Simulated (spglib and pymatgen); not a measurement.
**InSnCl3: one structure**

This cell was written in a non-standard basis with a shifted origin.

```yaml
crystal:
  lattice:
    - [11.49835, 6.97142, -4.49853]
    - [5.65737, 12.37606, -3.98458]
    - [-0.30886, 11.29558, 1.43731]
  atoms:
    - { symbol: Cl, position: [0.02678, 0.47346, 0.81237] }
    - { symbol: Cl, position: [0.27864, 0.25612, 0.28239] }
    - { symbol: Cl, position: [0.47218, 0.59174, 0.22407] }
    - { symbol: Cl, position: [0.49762, 0.28900, 0.77867] }
    - { symbol: Cl, position: [0.00134, 0.77620, 0.25777] }
    - { symbol: Cl, position: [0.22032, 0.80908, 0.75405] }
    - { symbol: In, position: [0.74948, 0.25518, 0.15693] }
    - { symbol: In, position: [0.74948, 0.81002, 0.87951] }
    - { symbol: Sn, position: [0.74948, 0.86017, 0.35443] }
    - { symbol: Sn, position: [0.74948, 0.20502, 0.68201] }
```

Find the space group, the conventional cell and the occupied Wyckoff positions.

Trigonal, point group -3, Pearson symbol hR10; the primitive cell holds 10 atoms. Sites, in one of the equivalent choices of origin:

Space group R-3, hexagonal axes (No. 148); a = b = 7.9744 Å, c = 20.1164 Å, α = β = 90.00°, γ = 120.00°

| atom | site | symmetry | x | y | z |
|---|---|---|---|---|---|
| In | 6c | 3. | 0.0000 | 0.0000 | 0.1387 |
| Sn | 6c | 3. | 0.0000 | 0.0000 | 0.3362 |
| Cl | 18f | 1 | 0.0085 | 0.2688 | 0.2565 |

Structure: Materials Project mp-998567, relaxed with DFT. (spglib and pymatgen; tolerance 0.01 Å.)
